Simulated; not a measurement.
Input and output of a relaxation of the atoms for MgF₂ (Cmm2, 6 atoms in the cell).

Computed with PBE (plane waves, PAW).

The change in words: one atom moved by 0.15 angstrom; relax: default → atoms; relax.f_tol: default → 0.02 eV/Å. Reference geometry:
```
CELL_PARAMETERS angstrom
      4.59690     0.00000     0.00000
      0.00000     4.59690     0.00000
      0.00000     0.00000     3.03475
ATOMIC_POSITIONS crystal
  Mg 0.00000 0.00000 0.00000
  Mg 0.50000 0.50000 0.50000
  F  0.30300 0.30300 0.00000
  F  0.80300 0.19700 0.50000
  F  0.19700 0.80300 0.50000
  F  0.69700 0.69700 0.00000
```

Reference input (self-consistent single point, DFT, PBE, plane waves, default PAW files): basis.ecutwfc = 420 eV; kpoints.mp_grid.grid = 6 6 8; hamiltonian.xc = pbe; hamiltonian.pseudopotentials = {kind: paw} (the program's default PAW files); scf.occupations.method = fermi_dirac; scf.occupations.width = 0.05 eV. This run's input differs from it in these lines:

```diff
@@ -7,3 +7,3 @@
   atoms:
-    - { symbol: Mg, position: [0.000000, 0.000000, 0.000000] }
+    - { symbol: Mg, position: [0.000000, 0.000000, 0.049427] }
     - { symbol: Mg, position: [0.500000, 0.500000, 0.500000] }
@@ -22,2 +22,4 @@
   occupations: { method: fermi_dirac, width: 0.05 }
+relax:
+  f_tol: 0.02
 output:
```

Log, with long lists cut:

```
   [... SCF lines of the steps left out ...]
relax step   1: F+E_penalty+E_count = -7090.91482309 eV  Δ(F+E_penalty+E_count) = +0.000e0 eV  max|allowed force component| = 1.568e0 eV/Å  Δτ_max = 0.0000 Å  (6 SCF iters, dr2 threshold 1.00e-5 eV, accepted)
relax step   2: F+E_penalty+E_count = -7090.95101172 eV  Δ(F+E_penalty+E_count) = -3.619e-2 eV  max|allowed force component| = 1.277e0 eV/Å  Δτ_max = 0.0191 Å  (4 SCF iters, dr2 threshold 1.00e-4 eV, accepted)
relax step   3: F+E_penalty+E_count = -7091.02996135 eV  Δ(F+E_penalty+E_count) = -7.895e-2 eV  max|allowed force component| = 1.632e-2 eV/Å  Δτ_max = 0.1044 Å  (6 SCF iters, dr2 threshold 1.00e-4 eV, accepted)
relax step   4: F+E_penalty+E_count = -7091.02996173 eV  Δ(F+E_penalty+E_count) = -3.845e-7 eV  max|allowed force component| = 1.628e-2 eV/Å  Δτ_max = 0.0000 Å  (3 SCF iters, accepted)
the relaxation is at rest under the 4 symmetry operations that the run kept from its start: a minimum is not shown …
Stability not checked: this state was not tested for a lower state beside it, because too few of the mixer's solves of this state at the end of the SCF gave a …
Free energy (F): -7091.029962 eV
Internal energy: -7091.029962 eV  (E = F + TS)
E sigma→0 (E₀):  -7091.029962 eV
Fermi energy:    6.278520 eV
--- Forces (eV/Å), atoms counted from 1 ---
  atom   1  Mg    -0.00000000    -0.00000000    -0.01268242
  atom   2  Mg     0.00000000    -0.00000000     0.00552174
   [... lines left out ...]
    - { symbol: Mg, position: [0.5, 0.5, 0.5078959075829682] }
    - { symbol: F, position: [0.3026339870489546, 0.3026339870489546, 0.008055429315275494] }
    - { symbol: F, position: [0.8024916750966423, 0.19750832490335773, 0.5083412752595752] }
    - { symbol: F, position: [0.19750832490335773, 0.8024916750966423, 0.5083412752595752] }
    - { symbol: F, position: [0.6973660129510454, 0.6973660129510454, 0.008055429315275494] }
```

The run converged.  The full log also holds: “iter 4 did not close the SCF: its close was put off for the readings that it lacked (scf_convergence_deferred on its scf_iter line)”. The full log also holds: “iter 5 did not close the SCF: its close was put off for the readings that it lacked (scf_convergence_deferred on its scf_iter line)”.

Summary of the result:
| Item | Result |
|---|---|
| Free energy E − TS (on the zero of these files) | -7091.0300 eV |
| Top of the valence band (on the code's own zero) | 2.62 eV |
| Gap on the k-point mesh | 7.26 eV |
| Pressure | 6.60 GPa |
| Largest force (vector length) | 0.023 eV/Å |
| Relaxation steps | 4 |

The starting cell has typed, rounded lattice constants, without a prior relaxation at this level. Its lattice was rescaled by up to half a per cent. For this run, on top of that: one atom moved by 0.15 angstrom. The relaxation keeps the symmetry of its start, so its end need not be a minimum. The program's pressure includes its estimate of the finite-basis (Pulay) stress. Without the estimate this run gives 5.92 GPa.

Keys are those of the program.
